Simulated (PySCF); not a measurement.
Gas-phase reaction: 2 NO ⇌ N₂ + 2 O

Energies from PySCF (xtb for GFN2), thermal terms from the rigid-rotor harmonic-oscillator model, ideal gas at 1 bar. Table values come from the NASA 1993 polynomials. † marks an energy on the PBE0/def2-TZVP geometry and frequencies; other levels use their own. 6-31G* has spherical d functions here. Open shells (unrestricted): NO (multiplicity 2), O (multiplicity 3); the rest are closed-shell singlets. GFN2 has no spin-polarisation term. Spin-orbit splitting is ignored; it lowers the true energy and changes the entropy of NO, O. B3LYP is the form with VWN-RPA correlation.

Levels: a) HF/6-31G*; b) PBE0/def2-SVP†; c) GFN2-xTB; d) B3LYP/def2-TZVP†; e) PBE/def2-TZVP†.

**Question.** Order the levels by the distance of their ΔH°(298 K) from the table for this reaction, closest first.

**Answer.** d (+16 kJ), b (+38 kJ), e (+99 kJ), a (-365 kJ), c (+618 kJ)

The table gives 316 kJ. The order holds for this reaction alone, and for the 1993 entries, some of which have been revised since.
